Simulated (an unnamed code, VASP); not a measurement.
**Cross-check of SiC (Moissanite 3C) between VASP and the unnamed code**

Wanted: the spread between two codes on one cell, functional and k mesh.

Program: the unnamed code. Level of theory: plane waves, with VASP 6.6.1 beside it; relaxation of cell and atoms at r2SCAN and relaxation of cell and atoms at r2SCAN with rVV10. Results are calculated unless marked as measured.

## 1. The structure

The structure is cubic, space group F-43m (No. 216). The conventional cell has a = 4.358 Å, b = 4.358 Å, c = 4.358 Å, α = 90.00°, β = 90.00°, γ = 90.00°. Nearest to Si lie 4 C at 1.89 Å. Nearest to C lie 4 Si at 1.89 Å. Farther neighbours are not listed.

Structure file:

```
Si C
1.0
     0.00000    2.17900    2.17900
     2.17900    0.00000    2.17900
     2.17900    2.17900    0.00000
Si C
1 1
Direct
  0.00000 0.00000 0.00000
  0.25000 0.25000 0.25000
```

## 2. VASP: relaxation of cell and atoms, r2SCAN

The relaxed volume is the usual yardstick between codes: its relative difference is about their pressure difference at one cell divided by the bulk modulus.

Lines of VASP's logs that name or quote its potential files are left out.

INCAR

```
SYSTEM = SiC
PREC = Accurate
ENCUT = 560
EDIFF = 1E-06
NELM = 100
ISMEAR = -1
SIGMA = 0.05
LREAL = .FALSE.
ALGO = Normal
METAGGA = R2SCAN
LASPH = .TRUE.
NBANDS = 10
LORBIT = 11
LWAVE = .FALSE.
LCHARG = .FALSE.
KPAR = 2
IBRION = 2
NSW = 60
ISIF = 3
EDIFFG = -0.01
```

POSCAR

```
SiC
1.0
    0.0000000000      2.1790000000      2.1790000000
    2.1790000000      0.0000000000      2.1790000000
    2.1790000000      2.1790000000      0.0000000000
Si C
1 1
Direct
    0.0000000000      0.0000000000      0.0000000000
    0.2500000000      0.2500000000      0.2500000000
```

KPOINTS

```
Automatic mesh
0
Gamma
10 10 10
0 0 0
```

The projector-augmented-wave data sets are Si and C (PBE family, release 64).

Command:

```bash
$ mpirun -np 2 vasp_std
```

Numbers of over 12 decimals in the logs are rounded to 6 here.

Log:

```text
[banner, memory and clock lines left out]
running    2 mpi-ranks, on    1 nodes
 distrk:  each k-point on    1 cores,    2 groups
 distr:  one band on    1 cores,    1 groups

 POSCAR found type information on POSCAR SiC
 POSCAR found :  2 types and       2 ions
|                                                                             |
|               ----> ADVICE to this user running VASP <----                  |
|                                                                             |
|     You enforced a specific xc type in the INCAR file but a different       |
|     [... a line on the potential file left out ...]
|     I HOPE YOU KNOW WHAT YOU ARE DOING!                                     |
|                                                                             |

 LDA part: xc-table for (None), standard interpolation
 POSCAR, INCAR and KPOINTS ok, starting setup
 FFT: planning ... GRIDC
 FFT: planning ... GRID_SOFT
 FFT: planning ... GRID
 WAVECAR not read
 entering main loop
       N       E                     dE             d eps       ncg     rms          rms(c)
DAV:   1    -0.996427326135E+00   -0.99643E+00   -0.42176E+03   972   0.731E+02
DAV:   2    -0.216235760491E+02   -0.20627E+02   -0.19141E+02  1266   0.118E+02
DAV:   3    -0.223221847681E+02   -0.69861E+00   -0.69703E+00  1090   0.183E+01
DAV:   4    -0.223248916672E+02   -0.27069E-02   -0.27066E-02  1088   0.148E+00
DAV:   5    -0.223249042169E+02   -0.12550E-04   -0.12550E-04  1102   0.946E-02    0.919E+00
DAV:   6    -0.192883541213E+02    0.30366E+01   -0.52123E+00  1028   0.117E+01    0.508E+00
DAV:   7    -0.193168509657E+02   -0.28497E-01   -0.50586E-01  1154   0.446E+00    0.246E+00
DAV:   8    -0.193270507200E+02   -0.10200E-01   -0.20428E-02   976   0.122E+00    0.181E-01
DAV:   9    -0.193273867041E+02   -0.33598E-03   -0.34032E-04  1262   0.188E-01    0.135E-01
DAV:  10    -0.193274707705E+02   -0.84066E-04   -0.71413E-05   982   0.859E-02    0.118E-02
DAV:  11    -0.193274700475E+02    0.72305E-06   -0.77174E-07  1054   0.713E-03
   1 F= -.19327470E+02 E0= -.19327470E+02  d E =-.193275E+02
 curvature:   0.00 expect dE= 0.000E+00 dE for cont linesearch  0.000E+00
 trial: gam= 0.00000 g(F)=  0.372E-45 g(S)=  0.338E-03 ort = 0.000E+00 (trialstep = 0.100E+01)
 search vector abs. value=  0.338E-03
 bond charge predicted
       N       E                     dE             d eps       ncg     rms          rms(c)
DAV:   1    -0.193274885364E+02   -0.17766E-04   -0.58803E-03   952   0.551E-01    0.906E-02
DAV:   2    -0.193274611983E+02    0.27338E-04   -0.31362E-04  1014   0.106E-01    0.490E-02
DAV:   3    -0.193274531152E+02    0.80831E-05   -0.40315E-05   984   0.416E-02    0.129E-02
DAV:   4    -0.193274520345E+02    0.10807E-05   -0.42269E-06  1082   0.129E-02    0.707E-03
DAV:   5    -0.193274524380E+02   -0.40353E-06   -0.17346E-07   490   0.304E-03
   2 F= -.19327452E+02 E0= -.19327452E+02  d E =0.176095E-04
 trial-energy change:    0.000018  1 .order    0.000019   -0.000338    0.000377
 step:   0.4728(harm=  0.4728)  dis= 0.00000  next Energy=   -19.327550 (dE=-0.798E-04)
 bond charge predicted
       N       E                     dE             d eps       ncg     rms          rms(c)
DAV:   1    -0.193275617998E+02   -0.10977E-03   -0.16295E-03   950   0.290E-01    0.481E-02
DAV:   2    -0.193275547252E+02    0.70746E-05   -0.87373E-05  1008   0.556E-02    0.262E-02
DAV:   3    -0.193275522539E+02    0.24713E-05   -0.11166E-05   974   0.219E-02    0.692E-03
DAV:   4    -0.193275514275E+02    0.82637E-06   -0.11350E-06   754   0.678E-03
   3 F= -.19327551E+02 E0= -.19327551E+02  d E =-.813800E-04
 curvature:  -0.24 expect dE=-0.147E-12 dE for cont linesearch -0.147E-12
 trial: gam=-0.00004 g(F)=  0.858E-46 g(S)=  0.620E-12 ort = 0.145E-07 (trialstep = 0.895E+00)
 search vector abs. value=  0.100E-09
 reached required accuracy - stopping structural energy minimisation
```

From OUTCAR (step 2):

```text
ion  position               nearest neighbor table
   1  0.000  0.000  0.000-   2 1.89   2 1.89   2 1.89   2 1.89
   2  0.250  0.250  0.250-   1 1.89   1 1.89   1 1.89   1 1.89

  LATTYP: Found a face centered cubic cell.
 ALAT       =     4.3580000000

 Subroutine GETGRP returns: Found 24 space group operations
 (whereof 24 operations were pure point group operations)

The static configuration has the point symmetry T_d .

 Found     47 irreducible k-points:

   k-points           NKPTS =     47   k-points in BZ     NKDIM =     47   number of bands    NBANDS=     10

   dimension x,y,z NGX =    24 NGY =   24 NGZ =   24
   dimension x,y,z NGXF=    48 NGYF=   48 NGZF=   48

   ENCUT  =  560.0 eV  41.16 Ry    6.42 a.u.   5.95  5.95  5.95*2*pi/ulx,y,z

   NELECT =       8.0000    total number of electrons

 k-points in reciprocal lattice and weights: Automatic mesh
   0.00000000  0.00000000  0.00000000       0.001
   0.10000000  0.00000000  0.00000000       0.008
   0.20000000  0.00000000  0.00000000       0.008
   0.30000000  0.00000000  0.00000000       0.008
   0.40000000  0.00000000  0.00000000       0.008
   0.50000000  0.00000000  0.00000000       0.004
   0.10000000  0.10000000  0.00000000       0.006
   0.20000000  0.10000000  0.00000000       0.024
   0.30000000  0.10000000  0.00000000       0.024
[...]
-0.30000000  0.40000000  0.20000000       0.024
  -0.30000000  0.50000000  0.20000000       0.012

 average (electrostatic) potential at core
       1 -83.2964       2 -46.6545

 E-fermi :   8.8830

 k-point     1 :       0.0000    0.0000    0.0000
  band No.  band energies     occupation
      1      -8.1901      2.00000
      2       8.0079      2.00000
      3       8.0079      2.00000
      4       8.0079      2.00000
      5      14.8713      0.00000
      6      15.8747      0.00000
      7      15.8747      0.00000
      8      15.8747      0.00000
      9      23.2312      0.00000
    ...

 k-point     2 :       0.1000    0.0000    0.0000
  band No.  band energies     occupation
      1      -7.9874      2.00000
      2       6.9588      2.00000
      3       7.8680      2.00000
      4       7.8680      2.00000
      5      15.1206      0.00000
      6      16.1338      0.00000
      7      16.1338      0.00000
      8      16.2223      0.00000
      9      22.2935      0.00000
    ...

 k-point     3 :       0.2000    0.0000    0.0000
  band No.  band energies     occupation
      1      -7.3891      2.00000
      2       4.7476      2.00000
      3       7.5460      2.00000
      4       7.5460      2.00000
      5      14.8078      0.00000
      6      16.5137      0.00000
      7      16.5137      0.00000
      8      17.5708      0.00000
      9      21.6295      0.00000
    ...

  Total       -0.0000029     -0.0000029     -0.0000029     -0.0000000     -0.0000000     -0.0000000
  in kB       -0.0002272     -0.0002272     -0.0002272     -0.0000000     -0.0000000     -0.0000000
  external PRESSURE =      -0.0002272 kB  Pullay stress =       0.0000000 kB

  energy-cutoff  :      560.00
  volume of cell :       20.64
      direct lattice vectors                 reciprocal lattice vectors
    -0.000000000  2.177302420  2.177302420    -0.229641962  0.229641962  0.229641962
     2.177302420  0.000000000  2.177302420     0.229641962 -0.229641962  0.229641962
     2.177302420  2.177302420 -0.000000000     0.229641962  0.229641962 -0.229641962

 POSITION                                       TOTAL-FORCE (eV/Angst)
 -----------------------------------------------------------------------------------
      0.00000      0.00000      0.00000        -0.000000     -0.000000     -0.000000
      1.08865      1.08865      1.08865         0.000000      0.000000      0.000000
 -----------------------------------------------------------------------------------
    total drift:                               -0.000001     -0.000001     -0.000001

  FREE ENERGIE OF THE ION-ELECTRON SYSTEM (eV)
  ---------------------------------------------------
  free  energy   TOTEN  =       -19.3275514275 eV

  energy  without entropy=      -19.3275514270  energy(sigma->0) =      -19.32755143

 reached required accuracy - stopping structural energy minimisation

 total charge
# of ion       s       p       d       tot
------------------------------------------
    1        0.702   0.982   0.000   1.684
    2        0.850   1.716   0.000   2.566
--------------------------------------------------
tot          1.552   2.698   0.000   4.250

[... 3 further parts left out ...]
```

CONTCAR:

```
SiC
   1.00000000000000
    -0.0000000000000000    2.1773024201756126    2.1773024201756126
     2.1773024201756126    0.0000000000000000    2.1773024201756126
     2.1773024201756126    2.1773024201756126   -0.0000000000000000
  Si              C
     1     1
Direct
     0.0000000000000000    0.0000000000000000    0.0000000000000000
     0.2500000000000000    0.2500000000000000    0.2500000000000000
```

## 3. The unnamed code: relaxation of cell and atoms, r2SCAN

The unnamed code runs on its default PAW (the set named soft_2) files.

The same cell, functional, mesh and smearing now go to the unnamed code, which takes its cutoff from its data sets.

input.yaml

```yaml
crystal:
  lattice:
    - [0.0, 2.179, 2.179]
    - [2.179, 0.0, 2.179]
    - [2.179, 2.179, 0.0]
  atoms:
    - { symbol: Si, position: [0.0, 0.0, 0.0] }
    - { symbol: C, position: [0.25, 0.25, 0.25] }
hamiltonian:
  xc: r2scan
  pseudopotentials: { kind: paw }
kpoints:
  mp_grid: { grid: [10, 10, 10] }
scf:
  occupations: { method: fermi_dirac, width: 0.05 }
relax:
  f_tol: 0.01
  max_steps: 60
  cell: { stress_tol: 0.05 }
output:
  forces: true
  stress: true
  write_density: true
  write_potential: true
  elf: true
  volumetric_format: npy
```

Command:

```bash
$ dft run input.yaml --threads 4 --pin off --max-ram 9216MiB --backend cpu --events-out ev --progress --plain --runs-dir out
```

Log:

```text
Engine: dft, x86_64-unknown-linux-gnu
Pseudopotentials: kind: paw
Pseudopotential: Si, paw, valence charge 4, recommended cutoff 500 eV (meta_gga), Si.paw
Pseudopotential: C, paw, valence charge 4, recommended cutoff 500 eV (meta_gga), C.paw
Functional definition: r2SCAN
  parameter k0 = 0.174
  parameter k1 = 0.065
  parameter a1 = 4.9479
  exchange = r2scan_x(k0 = k0, k1 = k1, a1 = a1)
  correlation = r2scan_c
Crystal: 2 atoms, lattice volume = 20.692 Å³
Basis set: ecut = 500 eV, 531 PW (Γ), exchange–correlation on 96×96×96 points (64 copies of the dense FFT grid, shifted against one another)
Bands: 8, of which v1, the nominal top of the filled ones, is band 4 counted from 1 (3 counted from 0)
Symmetry: 24 space group operations
Space group: F-43m (ITA 216), of the structure as read, at distance tolerance 2.7e-5 Å
k-points: 47 of 1000 (time reversal used)
Non-local potential: Si, projectors of the file, l = 0: 2, l = 1: 2, l = 2: 2
Non-local potential: C, projectors of the file, l = 0: 2, l = 1: 2, l = 2: 1
PAW form: soft (Blöchl's): semilocal exchange-correlation on the pseudo side does not see the compensation charge
PAW frozen core: Si, regenerated for the run's functional (the file was generated under x = pbe(κ = 0.804, μ = 0.219515), c = pbe(β = 0.066725))
PAW frozen core: C, regenerated for the run's functional (the file was generated under x = pbe(κ = 0.804, μ = 0.219515), c = pbe(β = 0.066725))
PAW one-centre angular grid: Si, 302 points (default); XC on 160 Gauss nodes
PAW one-centre angular grid: C, 302 points (default); XC on 239 of its mesh's 2573 points in the sphere
Initial density: superposition of atomic densities (neutral atoms: chi_scale 0, normalization atom), corrected by the library's trained network
Initial wavefunctions: pseudopotential atomic-orbital guess
Functional: x = r2scan, c = r2scan; τ floored in thin density (d = 2e-4 eV/Å³)
SCF iter   1: F=—  HF=-891.289675 eV  |F-HF|=—  |Δ(HF+E_count)|=         —  Δρ=5.86e-3  dr2=4.78e-3  dr2_τ=1.94e-1  ethr=1.77e-3  ⟨swp⟩=6.0  Hψ=3140  notcnv=0
preconditioner: auto → none  [insulator: Δε(μ)=1.661 eV  Ē_g=14.999 eV  σ=0.050 eV  W_gap=1.00  n_scr=0 (ndim 8)  ℏωp=23.1 eV  f_vac=0.000  D(μ)=0.00/eV (n_scr^D=0)  ε∞_Penn≈3.4]
SCF iter   2: F=—  HF=-891.333905 eV  |F-HF|=—  |Δ(HF+E_count)|=   4.42e-2  Δρ=3.99e-3  dr2=1.78e-3  dr2_τ=3.47e-5  ethr=5.97e-5  ⟨swp⟩=2.0  Hψ=1128  notcnv=0
SCF iter   3: F=—  HF=-891.333865 eV  |F-HF|=—  |Δ(HF+E_count)|=   4.01e-5  Δρ=1.06e-3  dr2=1.91e-4  dr2_τ=5.29e-6  ethr=2.22e-5  ⟨swp⟩=2.6  Hψ=676  notcnv=0
SCF iter   4: F=—  HF=-891.333892 eV  |F-HF|=—  |Δ(HF+E_count)|=   2.68e-5  Δρ=1.07e-4  dr2=1.83e-6  dr2_τ=4.55e-7  ethr=2.39e-6  ⟨swp⟩=2.4  Hψ=542  notcnv=0
SCF iter   5: F=—  HF=-891.333891 eV  |F-HF|=—  |Δ(HF+E_count)|=   4.70e-7  Δρ=5.63e-5  dr2=5.61e-7  dr2_τ=2.46e-8  ethr=2.29e-8  ⟨swp⟩=2.0  Hψ=549  notcnv=0
SCF iter   6: F=—  HF=-891.333891 eV  |F-HF|=—  |Δ(HF+E_count)|=   5.20e-8  Δρ=2.52e-5  dr2=1.11e-7  dr2_τ=7.83e-10  ethr=7.01e-9  ⟨swp⟩=2.0  Hψ=532  notcnv=0
SCF iter   7: F=-891.333891 eV  HF=-891.333891 eV  |F-HF|=9.67e-10  |Δ(HF+E_count)|=   4.08e-9  Δρ=5.21e-6  dr2=4.80e-9  dr2_τ=3.58e-11  ethr=1.25e-9  ⟨swp⟩=7.4  Hψ=1704  notcnv=0
SCF 1 converged in 7 iterations: F = -891.333891 eV  dr2 = 4.80e-9
  greatest PAW one-centre occupation: 0.658 electrons in one spin orbital (limit 2), on the C atom at site 1 (counted from 0), in its partial waves of l = 0
relax step   1: F+E_penalty+E_count = -891.33389124 eV  Δ(F+E_penalty+E_count) = +0.000e0 eV  max|allowed force component| = 3.886e-16 eV/Å  Δτ_max = 0.0000 Å  P = -0.260 GPa  Ω = 20.692 Å³  (7 SCF iters, dr2 threshold 1.00e-7 eV, accepted)
[...]
relax step   2: F+E_penalty+E_count = -891.33390811 eV  Δ(F+E_penalty+E_count) = -1.687e-5 eV  max|allowed force component| = 1.527e-16 eV/Å  Δτ_max = 0.0000 Å  P = -0.118 GPa  Ω = 20.679 Å³  energy of the carried Pulay correction = +1.666e-6 eV  (2 SCF iters, dr2 threshold 1.69e-7 eV, accepted)
[...]
relax step   3: F+E_penalty+E_count = -891.33391357 eV  Δ(F+E_penalty+E_count) = -5.463e-6 eV  max|allowed force component| = 1.480e-16 eV/Å  Δτ_max = 0.0000 Å  P = -0.003 GPa  Ω = 20.669 Å³  energy of the carried Pulay correction = +3.042e-6 eV  (3 SCF iters, dr2 threshold 3.46e-8 eV, accepted)
[...]
relax step   4: F+E_penalty+E_count = -891.33391271 eV  Δ(F+E_penalty+E_count) = +8.638e-7 eV  max|allowed force component| = 1.249e-16 eV/Å  Δτ_max = 0.0000 Å  P = -0.004 GPa  Ω = 20.669 Å³  stress off target by 3.54e-3 GPa  SCF on the basis re-selected at this cell (its energy is not comparable with the rows above)  (4 SCF iters)
basis re-selected at this cell: Δ(F+E_penalty+E_count) = +8.638e-7 eV, ΔP = -0.000 GPa vs the last step (what re-selecting the basis moved, of the pressure what is left beyond the Pulay correction that the steps carried, after the strain that the cell walked since its last selection, with what the two solves' SCF thresholds leave and, on support functions, any second-order correction that the steps lacked; it is no m [...]
SCF converged after 4 iterations
Free energy (F): -891.333913 eV
Harris-Foulkes:  -891.333913 eV  (|F-HF|=7.39e-12)
Internal energy: -891.333913 eV  (E = F + TS)
E sigma→0 (E₀):  -891.333913 eV
Fermi energy:    10.250095 eV
--- Per-component energies (eV) ---
  E_band       = 25.558306
  E_kinetic    = 136.036087
  E_local      = -103.557059  (includes V_loc(G=0)·N_el)
  E_nonlocal   = 50.370654
  E_hartree    = 32.459819
  E_xc         = -101.357624
  E_vxc        = -118.636749  (∫ρ·V_xc dr)
  E_paw        = -620.293251  (= ΣΔE_a)
  E_vpaw       = -9.143018  (= ΣTr[D̂ρ^β])
  E_aug_tail   = 0.000008  (compensation charges beyond the density's cutoff)
  E_vtau       = 5.568745  (kinetic-family band-sum trace: ∫τ·v_τ [+ j·A + Jᵃ·Aᵃ] dr)
  E_ewald      = -284.891340
  E_core_change = -0.101207  (= ΣΔE_core)
  E_smearing   = -0.000000  (= −TS)
  E_closure    = 0.000000  (closes the sum)
  Σ components = -891.333913   (vs F -891.333913, Δ=0.00e0)
--- Forces (eV/Å), atoms counted from 1 ---
  atom   1  Si     0.00000000    -0.00000000    -0.00000000
  atom   2  C     -0.00000000     0.00000000     0.00000000
  max |Σ_I F_I| component: 5.55e-17 eV/Å
--- Stress (GPa, compression-positive) ---
       -0.003542      -0.000000       0.000000
        0.000000      -0.003542       0.000000
        0.000000       0.000000      -0.003542
  P = ⅓ Tr σ = -0.0035 GPa (-0.035 kbar)
--- Band table (eV; the first three rows and the last of 47) ---
  k-point 0: bands = ["-6.8139", "9.3755", "9.3755", "9.3755", "16.1912", "17.2343", "17.2343", "17.2343"]
  k-point 1: bands = ["-6.6113", "8.3256", "9.2359", "9.2359", "16.4525", "17.4922", "17.4922", "17.5707"]
  k-point 2: bands = ["-6.0134", "6.1151", "8.9145", "8.9145", "16.1494", "17.8689", "17.8689", "18.9102"]
  k-point 46: bands = ["-1.5244", "2.0145", "4.3965", "4.6747", "14.5383", "18.0832", "20.1311", "21.4082"]
--- Relaxed structure (3 steps of the walk, 3 accepted, 1 SCFs on fresh bases) ---
  F+E_penalty+E_count = -891.33391271 eV   max|allowed force component| = 1.249e-16 eV/Å   (the final SCF, on the basis selected at the relaxed cell)
  cell:  # Å, volume = 20.6685 Å³
    - [0, 2.178177, 2.178177]
    - [2.178177, 0, 2.178177]
    - [2.178177, 2.178177, 0]
  atoms:
    - { symbol: Si, position: [0, 0, 0] }
    - { symbol: C, position: [0.25, 0.25, 0.25] }
```

Run time: 3 s. Hardware: 4 threads of Intel Xeon Platinum 8488C (Sapphire Rapids), shared host; peak memory 0.41 GiB.

## 4. Side by side

Known differences besides the PAW data sets themselves: VASP keeps PBE cores, the unnamed code makes them for the functional; both relaxations stop at a tolerance, which leaves soft axes loose, and VASP keeps its plane-wave basis; the cutoff is 500 eV in the unnamed code and 560 eV in VASP; the unnamed code adds a Pulay correction to the stress that steers its cell, VASP none. Total energies have different zeros and are not compared.

Compared:

| quantity | unnamed code | VASP | difference |
| --- | --- | --- | --- |
| volume (Å³) | 20.67 | 20.64 | +0.12 % |
| edge a after relaxation, in the typed setting (Å) | 3.080 | 3.079 | +0.04 % |

The walks stopped with 0.00 GPa left in the unnamed code and 0.00 GPa in VASP; each walk ends within a tolerance, so the volume difference is uncertain by about these residues over the bulk modulus, most in soft cells.

(Continued in part 2 of 2.)

[Lines on the potential files, build, host, timing and source positions are cut from VASP's logs without a mark.]

[Logs are printed without paths, hosts, clocks, repeated set-up lines and the standing remarks that a program may print on its own settings, such as how far it seeks lower states.]

[Hosts, paths, dates, database ids (printed as entryN), source tags and the programs' standing remarks are cut or masked in the printed files.]
